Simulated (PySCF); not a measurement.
Gas-phase reaction: 6 C2H4 ⇌ C6H6 + 6 CH3

Method: PySCF energies plus ideal-gas RRHO corrections (1 bar). Table values come from the NASA 1993 polynomials. † marks an energy on the PBE0/def2-TZVP geometry and frequencies; other levels use their own. 6-31G* has spherical d functions here. Open shells (unrestricted): CH3 (multiplicity 2); the rest are closed-shell singlets. B3LYP is the form with VWN-RPA correlation. For this reaction the table lies outside the span of B3LYP, M06-2X, MP2, r2SCAN, ωB97M-V, ωB97X-V in their largest bases here; which side is off was not settled.

Levels: a) HF/6-31G*; b) B3LYP/6-31G*; c) r2SCAN/def2-TZVP†; d) M06-2X/def2-TZVP†; e) PBE0/def2-SVP†.

Problem. Order the levels by the distance of their ΔH°(298 K) from the table for this reaction, closest first.

Solution. d (-15 kJ), b (-61 kJ), e (-99 kJ), c (-158 kJ), a (-374 kJ)

The table gives 649 kJ. The order holds for this reaction alone, and for the 1993 entries, some of which have been revised since.
